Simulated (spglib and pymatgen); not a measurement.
**Lu₃AlNi₈ in P6₃/mmc**

Space group P6₃/mmc (No. 194); a = b = 4.9668 Å, c = 15.8081 Å, α = β = 90.00°, γ = 120.00°

```csv
atom,site,symmetry,x,y,z
Lu,4f,3m.,0.6667,0.3333,0.0415
Lu,2d,-6m2,0.6667,0.3333,0.2500
Al,2c,-6m2,0.3333,0.6667,0.2500
Ni,12k,.m.,0.1666,0.3332,0.1251
Ni,2b,-6m2,0.0000,0.0000,0.2500
Ni,2a,-3m.,0.0000,0.0000,0.0000
```

**Question.** What layers does a cut along (001) meet, and what is the surface unit cell?

**Answer.** Surface mesh 4.967 Å × 4.967 Å, angle 120.0°, area 21.36 Å². The stacking repeats (up to a lateral shift) every 15.808 Å. Layers (atoms within 0.1 Å grouped), per mesh:

```csv
layer,height (Å),atoms,gap to next (Å)
1,0.00,Al Lu Ni,1.97
2,1.97,Ni3,1.32
3,3.30,Lu,0.66
4,3.95,Ni,0.66
5,4.61,Lu,1.32
6,5.93,Ni3,1.97
7,7.90,Al Lu Ni,1.97
8,9.88,Ni3,1.32
9,11.20,Lu,0.66
10,11.86,Ni,0.66
11,12.51,Lu,1.32
12,13.83,Ni3,1.97
```

The structure is the DFT-relaxed one (GGA, GGA+U or r2SCAN) of Materials Project entry mp-1192322. Worked out with spglib and pymatgen to 0.01 Å.
